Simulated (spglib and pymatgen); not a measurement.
An unreduced description of a crystal follows.

```yaml
crystal:
  lattice:
    - [3.86303, -2.55863, 7.93100]
    - [4.75696, 8.41562, 0.00000]
    - [-3.38504, -2.55863, 7.93100]
  atoms:
    - { symbol: Bi, position: [0.13795, 0.70453, 0.45630] }
    - { symbol: Bi, position: [0.79495, 0.23933, 0.31970] }
    - { symbol: H, position: [0.59495, 0.83863, 0.00190] }
    - { symbol: H, position: [0.33795, 0.10523, 0.77410] }
    - { symbol: O, position: [0.47265, 0.91533, 0.18720] }
    - { symbol: O, position: [0.41115, 0.70963, 0.86950] }
    - { symbol: O, position: [0.17665, 0.43443, 0.37180] }
    - { symbol: O, position: [0.58645, 0.82033, 0.60600] }
    - { symbol: O, position: [0.46025, 0.02853, 0.58880] }
    - { symbol: O, position: [0.50985, 0.53293, 0.04510] }
    - { symbol: O, position: [0.52175, 0.23423, 0.90650] }
    - { symbol: O, position: [0.42305, 0.41093, 0.73090] }
    - { symbol: O, position: [0.18705, 0.19673, 0.57220] }
    - { symbol: O, position: [0.75625, 0.50943, 0.40420] }
    - { symbol: O, position: [0.14665, 0.62973, 0.87080] }
    - { symbol: O, position: [0.17445, 0.20703, 0.07990] }
    - { symbol: O, position: [0.75845, 0.73683, 0.69610] }
    - { symbol: O, position: [0.81745, 0.28383, 0.58750] }
    - { symbol: O, position: [0.36585, 0.76623, 0.52260] }
    - { symbol: O, position: [0.94105, 0.94853, 0.15310] }
    - { symbol: O, position: [0.34645, 0.12353, 0.17000] }
    - { symbol: O, position: [0.56705, 0.17763, 0.25340] }
    - { symbol: O, position: [0.98965, 0.18573, 0.93530] }
    - { symbol: O, position: [0.74585, 0.74713, 0.20380] }
    - { symbol: O, position: [0.99185, 0.99533, 0.62290] }
    - { symbol: O, position: [0.78625, 0.31413, 0.90520] }
    - { symbol: O, position: [0.94325, 0.75813, 0.84070] }
    - { symbol: O, position: [0.11545, 0.66003, 0.18850] }
    - { symbol: P, position: [0.27455, 0.59193, 0.92100] }
    - { symbol: P, position: [0.52555, 0.83863, 0.48420] }
    - { symbol: P, position: [0.94745, 0.78543, 0.01440] }
    - { symbol: P, position: [0.98545, 0.15843, 0.76160] }
    - { symbol: P, position: [0.28715, 0.26373, 0.14840] }
    - { symbol: P, position: [0.65835, 0.35193, 0.85500] }
    - { symbol: P, position: [0.64575, 0.68013, 0.62760] }
    - { symbol: P, position: [0.40735, 0.10523, 0.29180] }
```

Q: Reduce this cell to its standard setting and name the space group.

A: Triclinic, point group -1, Pearson symbol aP36; the primitive cell holds 36 atoms. Sites, in one of the equivalent choices of origin:

Space group P-1 (No. 2); a = 7.248 Å, b = 8.777 Å, c = 8.995 Å, α = 99.55°, β = 112.11°, γ = 106.49°

```
atom  site  symmetry       x       y       z
----  ----  --------  ------  ------  ------
Bi      2i         1  0.0959  0.2674  0.2602
H       2i         1  0.5048  0.1333  0.2576
P       2i         1  0.6125  0.2918  0.5811
P       2i         1  0.4258  0.8667  0.1553
P       2i         1  0.2055  0.1865  0.8926
P       2i         1  0.0719  0.3800  0.6589
O       2i         1  0.1824  0.7377  0.4262
O       2i         1  0.3273  0.5375  0.3060
O       2i         1  0.4431  0.2351  0.3999
O       2i         1  0.5316  0.1516  0.6620
O       2i         1  0.1044  0.5610  0.7005
O       2i         1  0.1629  0.3119  0.5505
O       2i         1  0.1620  0.3422  0.8370
O       2i         1  0.2370  0.2138  0.0705
O       2i         1  0.0488  0.0234  0.7603
O       2i         1  0.5546  0.7752  0.0952
O       2i         1  0.5504  0.0566  0.1946
O       2i         1  0.1937  0.7943  0.0340
```

The structure is the DFT-relaxed one (GGA, GGA+U or r2SCAN) of Materials Project entry mp-24348. Analysis: spglib and pymatgen, 0.01 Å.
